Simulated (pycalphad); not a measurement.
## Phase fractions of Al-0.4192Sn-7.481Zn (wt.%)

Source of the numbers: pycalphad with the COST 507 light-alloy database (1999); pressure 1 atm. These are 1990s assessments: newer ones move some temperatures and phases. Amounts are mole fractions of atoms.

| T (K) | liquid | fcc | bct (Sn) | hcp (Zn) |
|---|---|---|---|---|
| 940 | 1.000 | - | - | - |
| 900 | 0.071 | 0.929 | - | - |
| 860 | - | 1.000 | - | - |
| 760 | trace | 1.000 | - | - |
| 720 | trace | 1.000 | - | - |
| 680 | 0.001 | 0.999 | - | - |
| 640 | 0.001 | 0.999 | - | - |
| 600 | 0.001 | 0.999 | - | - |
| 560 | 0.001 | 0.999 | - | - |
| 520 | 0.001 | 0.999 | - | - |
| 480 | - | 0.999 | 0.001 | - |
| 440 | - | 0.999 | 0.001 | - |
| 400 | - | 0.992 | 0.001 | 0.007 |
| 360 | - | 0.981 | 0.001 | 0.018 |
